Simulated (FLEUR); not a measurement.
# Calculated records

```xyz
3
Lattice="2.684 0.000 0.000 -1.342 2.324 0.000 0.000 0.000 18.282" Properties=species:S:1:pos:R:3 subject="1 ML Fe on Rh(111), hcp site, 2 substrate layers: parallel and opposed starts" method="LDA (VWN); all-electron FLAPW film, Dirac cores, scalar-relativistic bands (and 1 further level or step)" program="FLEUR MaX-R8.1" settings_of_one_run="kmax 3.6 1/bohr, gmax 10.8 1/bohr, muffin tin radii Rh: 2.34, Fe: 2.34 bohr, lmax Rh: [8, 6], Fe: [8, 6], hist occupations, smearing width 0.08 eV, mixer Anderson, mixing 0.03, max iterations 120, stop 2.00e-5 me/bohr³, film mode on, collinear spin, 12×12×1 k-mesh, mesh matched on, starting moments 0 0 2.8 μB" cost="4 runs, 17 min in all on 4 MPI ranks of Intel Xeon Platinum 8375C at 2.90GHz (Ice Lake), shared host (the runs of this entry)" notes="The run is spin-polarised, with a total moment of 2.72 μB a cell. This is the lowest of 3 finished starts, no proof of the ground state. A substrate of 2 unrelaxed layers is a model; thickness and relaxation can move these numbers." lowest_state_found="ferromagnetic (initial ferro +)" largest_site_spin_moment="2.77 μB" next_finished_state="antiferromagnetic, 38.8 meV a seeded atom higher" energy_gained_by_spin_polarisation="479 meV a seeded atom" orbital_moment_on_the_atom_of_largest_spin_along_its_spin_spin_orbit_run="0.0881 μB"
Rh    0.000    0.000    7.000
Rh    1.342    0.775    9.191
Fe    0.000    0.000   11.282
```

[Logs and program files are shortened in this print: banners, set-up blocks, solver, clock and traceback lines can be left out without a mark of their own.]

[Logs are printed without paths, hosts, clocks, repeated set-up lines and the standing remarks that a program may print on its own settings, such as how far it seeks lower states.]

[Hosts, paths, dates, database ids (printed as entryN), source tags and the programs' standing remarks are cut or masked in the printed files.]

[Where a cell is said to come from a database of computed structures, the database is the Materials Project.]
